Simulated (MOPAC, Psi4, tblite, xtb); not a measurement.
Two rigid molecules brought together: HBr ··· F2 (SMILES Br and FF), singlet. Monomers: optimised at B3LYP-D3(BJ) (def2-TZVP), held rigid. Orientation: lowest of the rigid-body minima from ten starts at GFN2-xTB. Only R, the distance of the centres of mass, is varied, so the lowest point isn't the relaxed dimer.

GFN2-xTB (tblite); PM6, restricted, heats of formation (MOPAC); GFN1-xTB (xtb); SAPT0/jun-cc-pVDZ, frozen core (Psi4).

Interaction energies in kJ/mol; the last columns give the difference from SAPT0:

```csv
R / Å,GFN2-xTB,PM6,GFN1-xTB,SAPT0/jun-cc-pVDZ,GFN2-xTB − SAPT0/jun-cc-pVDZ,PM6 − SAPT0/jun-cc-pVDZ,GFN1-xTB − SAPT0/jun-cc-pVDZ
3.44,2.15,7.84,0.53,7.94,-5.79,-0.10,-7.41
3.61,-0.43,4.44,-0.63,4.05,-4.47,0.39,-4.68
3.82,-1.67,2.41,-0.95,1.66,-3.34,0.75,-2.62
4.03,-1.93,1.17,-0.88,0.60,-2.53,0.57,-1.49
4.24,-1.80,0.49,-0.74,0.15,-1.94,0.34,-0.89
4.45,-1.57,0.21,-0.61,-0.03,-1.54,0.25,-0.58
4.70,-1.28,0.13,-0.49,-0.09,-1.20,0.22,-0.41
5.05,-0.95,0.11,-0.36,-0.07,-0.87,0.19,-0.29
5.52,-0.62,0.10,-0.23,-0.04,-0.59,0.13,-0.20
6.26,-0.33,0.07,-0.11,0.00,-0.33,0.07,-0.11
7.21,-0.16,0.04,-0.04,0.01,-0.17,0.03,-0.05
8.51,-0.07,0.02,-0.02,0.01,-0.08,0.01,-0.02
```

GFN2-xTB is furthest from SAPT0/jun-cc-pVDZ at 3.44 (-5.79 kJ/mol, below); its mean absolute difference over the points is 1.90 kJ/mol.

PM6 is furthest from SAPT0/jun-cc-pVDZ at 3.82 (0.75 kJ/mol, above); its mean absolute difference over the points is 0.25 kJ/mol.

GFN1-xTB is furthest from SAPT0/jun-cc-pVDZ at 3.44 (-7.41 kJ/mol, below); its mean absolute difference over the points is 1.56 kJ/mol.
